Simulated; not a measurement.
Relaxation of [C8]+ (start arrangement: ladder). Method: B3LYP (VWN5)-D3(BJ)/def2-TZVP, unrestricted as run.

Input for the program:
```yaml
crystal:
  periodic: [false, false, false]
  atoms:
    - { symbol: C, position_ang: [-0.7741, -2.3223, 0.0] }
    - { symbol: C, position_ang: [0.7741, -2.3223, 0.0] }
    - { symbol: C, position_ang: [0.7741, -0.7741, 0.0] }
    - { symbol: C, position_ang: [-0.7741, -0.7741, 0.0] }
    - { symbol: C, position_ang: [-0.7741, 0.7741, 0.0] }
    - { symbol: C, position_ang: [0.7741, 0.7741, 0.0] }
    - { symbol: C, position_ang: [0.7741, 2.3223, 0.0] }
    - { symbol: C, position_ang: [-0.7741, 2.3223, 0.0] }
basis:
  gaussian: { orbitals: def2-TZVP }
hamiltonian:
  xc: b3lyp5
  dispersion: d3bj
total_charge: 1
magnetization:
  spin_polarized: true
  initial_magnetization: 1
relax:
  f_tol: 0.004
  max_steps: 150
  escape_saddle: false
```

Output:

```
[...]
the calculation of the forces begins
reference -8271.87759443 eV, -303.9858947155 hartree; 24, 23 occupied and 224, 225 virtual orbitals, 1440 factors
WARN: the results are in doubt because the forces break the atoms' symmetry
relax step  11: F+E_penalty+E_count = -8272.41317569 eV  Δ(F+E_penalty+E_count) = -2.875e-1 eV  max|allowed force component| = 1.798e0 eV/Å  Δτ_max = 0.2000 Å  (366 SCF iters, accepted)
these checks for a lower state are left out or cut short: starts, cluster_reference, orbital_swaps, neighbouring_geometries, increment
integrals: 0.18 GiB planned
1440 factors; their error is unknown
mean field: 2.17 GiB planned
mean field evaluation 768: about -8272.0451 eV, gradient 2.0e-2 eV
mean field -8272.04509666 eV, -303.9920503087 hartree, gradient 5.5e-6 eV, S^2 1.367610; 1 other end points of the search recorded, 0 dependent functions left out
the calculation of the forces begins
reference -8272.04533242 eV, -303.9920589727 hartree; 24, 23 occupied and 224, 225 virtual orbitals, 1440 factors
relax step  12: F+E_penalty+E_count = -8272.57859515 eV  Δ(F+E_penalty+E_count) = -1.654e-1 eV  max|allowed force component| = 1.495e0 eV/Å  Δτ_max = 0.0558 Å  (186 SCF iters, accepted)
these checks for a lower state are left out or cut short: starts, cluster_reference, orbital_swaps, neighbouring_geometries, increment
integrals: 0.18 GiB planned
1440 factors; their error is unknown
mean field: 2.17 GiB planned
mean field evaluation 800: about -8272.3214 eV, gradient 2.6e-5 eV
mean field -8272.32143115 eV, -304.0022054140 hartree, gradient 2.6e-5 eV, S^2 1.419352; 1 other end points of the search recorded, 0 dependent functions left out
the calculation of the forces begins
reference -8272.32166788 eV, -304.0022141136 hartree; 24, 23 occupied and 224, 225 virtual orbitals, 1440 factors
relax step  13: F+E_penalty+E_count = -8272.85276781 eV  Δ(F+E_penalty+E_count) = -2.742e-1 eV  max|allowed force component| = 1.311e0 eV/Å  Δτ_max = 0.1500 Å  (128 SCF iters, accepted)
these checks for a lower state are left out or cut short: starts, cluster_reference, orbital_swaps, neighbouring_geometries, increment
integrals: 0.18 GiB planned
1440 factors; their error is unknown
mean field: 2.16 GiB planned
mean field -8272.44349836 eV, -304.0066913010 hartree, gradient 2.1e-5 eV, S^2 1.539826; 0 other end points of the search recorded, 0 dependent functions left out
the calculation of the forces begins
reference -8272.44373483 eV, -304.0066999913 hartree; 24, 23 occupied and 224, 225 virtual orbitals, 1440 factors
relax step  14: F+E_penalty+E_count = -8272.97498128 eV  Δ(F+E_penalty+E_count) = -1.222e-1 eV  max|allowed force component| = 1.101e0 eV/Å  Δτ_max = 0.0338 Å  (55 SCF iters, accepted)
these checks for a lower state are left out or cut short: starts, cluster_reference, orbital_swaps, neighbouring_geometries, increment
integrals: 0.18 GiB planned
1440 factors; their error is unknown
mean field: 2.17 GiB planned
mean field -8272.60703322 eV, -304.0127010964 hartree, gradient 2.4e-5 eV, S^2 1.853463; 0 other end points of the search recorded, 0 dependent functions left out
the calculation of the forces begins
reference -8272.60726880 eV, -304.0127097537 hartree; 24, 23 occupied and 224, 225 virtual orbitals, 1440 factors
relax step  15: F+E_penalty+E_count = -8273.13954725 eV  Δ(F+E_penalty+E_count) = -1.646e-1 eV  max|allowed force component| = 5.511e-1 eV/Å  Δτ_max = 0.0975 Å  (60 SCF iters, accepted)
these checks for a lower state are left out or cut short: starts, cluster_reference, orbital_swaps, neighbouring_geometries, increment
integrals: 0.18 GiB planned
1440 factors; their error is unknown
mean field: 2.17 GiB planned
mean field evaluation 832: about -8272.6093 eV, gradient 6.1e-2 eV
mean field -8272.63671884 eV, -304.0137920229 hartree, gradient 1.7e-5 eV, S^2 1.902518; 0 other end points of the search recorded, 0 dependent functions left out
the calculation of the forces begins
reference -8272.63695395 eV, -304.0138006628 hartree; 24, 23 occupied and 224, 225 virtual orbitals, 1440 factors
relax step  16: F+E_penalty+E_count = -8273.17015070 eV  Δ(F+E_penalty+E_count) = -3.060e-2 eV  max|allowed force component| = 5.189e-1 eV/Å  Δτ_max = 0.0241 Å  (53 SCF iters, accepted)
these checks for a lower state are left out or cut short: starts, cluster_reference, orbital_swaps, neighbouring_geometries, increment
integrals: 0.18 GiB planned
1440 factors; their error is unknown
mean field: 2.17 GiB planned
mean field -8272.68010556 eV, -304.0153864554 hartree, gradient 8.0e-6 eV, S^2 1.980016; 0 other end points of the search recorded, 0 dependent functions left out
the calculation of the forces begins
reference -8272.68034051 eV, -304.0153950895 hartree; 24, 23 occupied and 224, 225 virtual orbitals, 1440 factors
relax step  17: F+E_penalty+E_count = -8273.21320866 eV  Δ(F+E_penalty+E_count) = -4.306e-2 eV  max|allowed force component| = 1.578e-1 eV/Å  Δτ_max = 0.0594 Å  (55 SCF iters, accepted)
these checks for a lower state are left out or cut short: starts, cluster_reference, orbital_swaps, neighbouring_geometries, increment
integrals: 0.18 GiB planned
1440 factors; their error is unknown
mean field: 2.17 GiB planned
mean field -8272.68147836 eV, -304.0154369047 hartree, gradient 9.1e-6 eV, S^2 1.977751; 0 other end points of the search recorded, 0 dependent functions left out
the calculation of the forces begins
reference -8272.68171313 eV, -304.0154455324 hartree; 24, 23 occupied and 224, 225 virtual orbitals, 1440 factors
relax step  18: F+E_penalty+E_count = -8273.21507117 eV  Δ(F+E_penalty+E_count) = -1.863e-3 eV  max|allowed force component| = 3.184e-2 eV/Å  Δτ_max = 0.0152 Å  (51 SCF iters, accepted)
these checks for a lower state are left out or cut short: starts, cluster_reference, orbital_swaps, neighbouring_geometries, increment
integrals: 0.18 GiB planned
1440 factors; their error is unknown
mean field: 2.17 GiB planned
mean field evaluation 864: about -8272.6558 eV, gradient 1.3e-3 eV
mean field -8272.68154261 eV, -304.0154392661 hartree, gradient 3.1e-5 eV, S^2 1.977424; 0 other end points of the search recorded, 0 dependent functions left out
the calculation of the forces begins
reference -8272.68177739 eV, -304.0154478940 hartree; 24, 23 occupied and 224, 225 virtual orbitals, 1440 factors
relax step  19: F+E_penalty+E_count = -8273.21515175 eV  Δ(F+E_penalty+E_count) = -8.058e-5 eV  max|allowed force component| = 5.745e-3 eV/Å  Δτ_max = 0.0028 Å  (48 SCF iters, accepted)
these checks for a lower state are left out or cut short: starts, cluster_reference, orbital_swaps, neighbouring_geometries, increment
integrals: 0.18 GiB planned
1440 factors; their error is unknown
mean field: 2.17 GiB planned
mean field -8272.68153865 eV, -304.0154391203 hartree, gradient 1.7e-5 eV, S^2 1.977428; 0 other end points of the search recorded, 0 dependent functions left out
the calculation of the forces begins
reference -8272.68177342 eV, -304.0154477481 hartree; 24, 23 occupied and 224, 225 virtual orbitals, 1440 factors
relax step  20: F+E_penalty+E_count = -8273.21515420 eV  Δ(F+E_penalty+E_count) = -2.459e-6 eV  max|allowed force component| = 5.554e-4 eV/Å  Δτ_max = 0.0006 Å  (48 SCF iters, accepted)
integrals: 0.18 GiB planned
1440 factors; their error is unknown
mean field: 2.17 GiB planned
mean field evaluation 896: about -8262.5381 eV, gradient 4.6e1 eV
mean field evaluation 928: about -8272.3085 eV, gradient 4.2e-5 eV
mean field evaluation 960: about -8272.1704 eV, gradient 5.8e0 eV
mean field evaluation 992: about -8272.5511 eV, gradient 1.6e-2 eV
mean field evaluation 1024: about -8270.9155 eV, gradient 7.4e0 eV
mean field -8272.68153865 eV, -304.0154391203 hartree, gradient 3.0e-5 eV, S^2 1.977428; 9 other end points of the search recorded, 0 dependent functions left out
the calculation of the forces begins
reference -8272.68177342 eV, -304.0154477481 hartree; 24, 23 occupied and 224, 225 virtual orbitals, 1440 factors
Total energy: -8273.21538898 eV, -304.0350577582 hartree
Atom 0 at    -0.695118    -1.645755     0.001500 Å, force    -0.000523    -0.000075    -0.000144 eV/Å
Atom 1 at     0.596164    -1.468021     0.002000 Å, force     0.000348    -0.000393     0.000099 eV/Å
Atom 2 at     1.645767    -0.695112     0.001763 Å, force     0.000145     0.000168     0.000013 eV/Å
Atom 3 at    -1.468102    -0.596200    -0.000234 Å, force     0.000533    -0.000045     0.000010 eV/Å
Atom 4 at    -1.645733     0.695096    -0.001866 Å, force    -0.000557     0.000230     0.000105 eV/Å
Atom 5 at     1.468080     0.596188     0.000231 Å, force     0.000022    -0.000381     0.000023 eV/Å
Atom 6 at     0.695118     1.645743    -0.001379 Å, force     0.000079     0.000537    -0.000068 eV/Å
Atom 7 at    -0.596176     1.468061    -0.002016 Å, force    -0.000046    -0.000041    -0.000037 eV/Å
Dipole moment:    -0.000019     0.000015     0.000002 e Å
```

Vibrations at the relaxed geometry, end of the output:

```
Total energy: -8273.21534643 eV, -304.0350561945 hartree
Atom 0 at    -0.695118    -1.645755     0.001500 Å, force    -0.000548     0.000052    -0.000145 eV/Å
Atom 1 at     0.596164    -1.468021     0.002001 Å, force     0.000422    -0.000371     0.000099 eV/Å
Atom 2 at     1.645767    -0.695112     0.001764 Å, force     0.000017     0.000148     0.000013 eV/Å
Atom 3 at    -1.468102    -0.596200    -0.000234 Å, force     0.000552    -0.000120     0.000010 eV/Å
Atom 4 at    -1.645733     0.695096    -0.001866 Å, force    -0.000428     0.000247     0.000106 eV/Å
Atom 5 at     1.468080     0.596188     0.000231 Å, force    -0.000000    -0.000300     0.000023 eV/Å
Atom 6 at     0.695118     1.645743    -0.001379 Å, force     0.000107     0.000409    -0.000068 eV/Å
Atom 7 at    -0.596175     1.468061    -0.002015 Å, force    -0.000123    -0.000064    -0.000037 eV/Å
Dipole moment:    -0.000018     0.000015     0.000002 e Å
Vibrations: 160.18 183.33 240.51 289.37 289.38 338.13 423.44 514.46 514.47 651.66 718.75 978.81 1159.78 1159.79 1477.28 1600.91 1600.94 1635.57 cm⁻¹, zero-point energy 0.863970 eV
```

Outcome: the atoms rearrange to a network that is planar, 8 bonds (8 C with 2 neighbours); minimum. <S²> is 1.98 against 0.75 for a pure state, so the energy is that of a mixture of spin states. The multiplicity was held at 2; other spin states were not compared, and one may lie lower. Another start of this set ends 6.28 kcal/mol lower at this level (planar, 8 bonds (8 C with 2 neighbours); that end against this one: sorted bond angles differing by up to 11°; D4h). Bonds are judged by distance (1.2 times the sum of covalent radii, 1.32 for bridging hydrogen, 1.5 where pieces are held stiffly; atoms across a flat four-ring of two O, N, S or halogen bridges, and doubly bridged s-block atoms, are not joined).
